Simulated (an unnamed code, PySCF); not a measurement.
The pair A = AsH3 (SMILES [AsH3]) (first 4 atoms), B = CH5N (SMILES CN); geometry from B3LYP-D3(BJ)/def2-TZVP.
(charge 0, multiplicity 1):
```xyz
11

As     0.0131     0.1216     0.5742
H      0.4727     0.2181    -0.8878
H     -0.0263    -1.3983     0.5202
H      1.4470     0.1416     1.0833
C      0.4459     0.5803     4.2247
N     -0.1033    -0.6433     3.6424
H     -0.0310     1.4425     3.7564
H      1.5115     0.6375     3.9982
H      0.3239     0.6707     5.3117
H     -1.0971    -0.7164     3.8223
H      0.3352    -1.4653     4.0392
```

Cores are frozen in the correlated methods. Filled d and f shells under p-block atoms count as core. Rows in 6-31G* carry no dispersion term and start afresh at each structure (6-31G* with six Cartesian d functions); the Pople sets are all-electron and without relativity. MP2/6-31G* freezes PySCF's default core, which leaves 3d correlated.

Run with the unnamed code with Gaussian orbitals; PySCF for 6-31G* rows. Values without a source in brackets are computed.

Total energies (hartree), monomers frozen at their geometry in the pair:

| structure | B3LYP/6-31G* | MP2/6-31G* | MP2/aug-cc-pVDZ |
|---|---|---|---|
| AB | -2333.2752787 | -2331.4047732 | -2331.6099407 |
| A in the pair's basis | -2237.4190998 | -2235.8939385 | -2236.0324032 |
| B in the pair's basis | -95.8552978 | -95.5091254 | -95.5740206 |
| A | -2237.4189748 | -2235.8933875 | -2236.0313300 |
| B | -95.8529522 | -95.5063319 | -95.5733064 |

Question: Work out the interaction energy without and with the counterpoise correction, and the superposition error, for each level.

Answer: 
E(AB) − E(A) − E(B), times 627.509 kcal/mol, with the monomers in their own basis and then in the pair's basis:
- B3LYP/6-31G*: -2.10 uncorrected, -0.55 corrected; the monomers gain 1.55 kcal/mol from borrowed functions
- MP2/6-31G*: -3.17 uncorrected, -1.07 corrected; the monomers gain 2.10 kcal/mol from borrowed functions
- MP2/aug-cc-pVDZ: -3.33 uncorrected, -2.21 corrected; the monomers gain 1.12 kcal/mol from borrowed functions
